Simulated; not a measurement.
## Convergence series on LaBr3 (P6_3/m, 8 atoms in the cell)

```
LaBr3
1.0
    7.95973     0.00000     0.00000
   -3.97986     6.89333     0.00000
    0.00000     0.00000     4.45758
La Br
2 6
Direct
  0.66667   0.33333   0.75000
  0.33333   0.66667   0.25000
  0.61345   0.70020   0.75000
  0.38655   0.29980   0.25000
  0.91325   0.61345   0.25000
  0.08675   0.38655   0.75000
  0.29980   0.91325   0.75000
  0.70020   0.08675   0.25000
```

Computed with HSE06, default PAW files made with PBE (plane waves).

The starting cell comes from a database of computed structures (which also holds hypothetical and non-ambient phases and stackings), without a prior relaxation at this level. Its lattice was rescaled by a random factor within 2.5 % of one. The program's pressure includes its estimate of the finite-basis (Pulay) stress.

Held fixed: basis.ecutwfc = 420 eV; hamiltonian.xc = hse06; hamiltonian.pseudopotentials = {kind: paw} (the program's default PAW files); scf.occupations.method = gaussian; scf.occupations.width = 0.01 eV.

ΔF is the free energy per atom less that of the last row (2 2 3).

| kpoints.mp_grid.grid | ΔF (meV/atom) | pressure (GPa) | largest force (eV/Å) | gap on the mesh (eV) | k-points | iterations | rough core time (s) |
|---|---|---|---|---|---|---|---|
| 1 1 1 | 172.5 | 2.38 | 0.647 | 4.738 | 1 | 18 | 20 |
| 1 1 2 | -33.3 | 0.86 | 0.136 | 4.674 | 2 | 16 | 30 |
| 2 2 2 | 3.2 | 1.55 | 0.048 | 4.632 | 4 | 16 | 100 |
| 2 2 3 | 0.00 | 1.51 | 0.063 | 4.631 | 4 | 16 | 200 |

Gap on the mesh within 0.01 eV of the last row: from kpoints.mp_grid.grid = 2 2 2 on; the one before it is off by 0.042 eV. Only the last setting checks this, so the series should go further.

Largest force within 0.02 eV/Å of the last row: from kpoints.mp_grid.grid = 2 2 2 on; the one before it is off by 0.073 eV/Å. Only the last setting checks this, so the series should go further.

The gap is read on the k-point mesh of the run and can differ from the gap over the whole zone at this level.

Keys are those of the program.
